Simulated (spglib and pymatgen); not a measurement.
Space group P6/mmm (No. 191); a = b = 5.5935 Å, c = 9.1337 Å, α = β = 90.00°, γ = 120.00°

```json
[
 {"atom": "Zr", "site": "1a", "symmetry": "6/mmm", "x": "0.0000", "y": "0.0000", "z": "0.0000"},
 {"atom": "Mn", "site": "6i", "symmetry": "2mm", "x": "0.5000", "y": "0.5000", "z": "0.2463"},
 {"atom": "Sn", "site": "2c", "symmetry": "-6m2", "x": "0.3333", "y": "0.6667", "z": "0.0000"},
 {"atom": "Sn", "site": "2d", "symmetry": "-6m2", "x": "0.3333", "y": "0.6667", "z": "0.5000"},
 {"atom": "Sn", "site": "2e", "symmetry": "6mm", "x": "0.0000", "y": "0.0000", "z": "0.3292"}
]
```

### Question
Describe the stacking of atomic layers parallel to (100) and the surface mesh of an ideal cut.

### Answer
Surface mesh 5.593 Å × 9.134 Å, angle 90.0°, area 51.09 Å². The stacking repeats (up to a lateral shift) every 4.844 Å. Layers (atoms within 0.1 Å grouped), per mesh:

```
layer  height (Å)       atoms  gap to next (Å)
-----  ----------  ----------  ---------------
1            0.00         Sn2             0.81
2            0.81         Mn4             0.81
3            1.61         Sn2             1.61
4            3.23  Sn2 Zr Mn2             1.61
```

Structure: Materials Project mp-768613, relaxed with DFT. By spglib and pymatgen, symprec 0.01 Å.
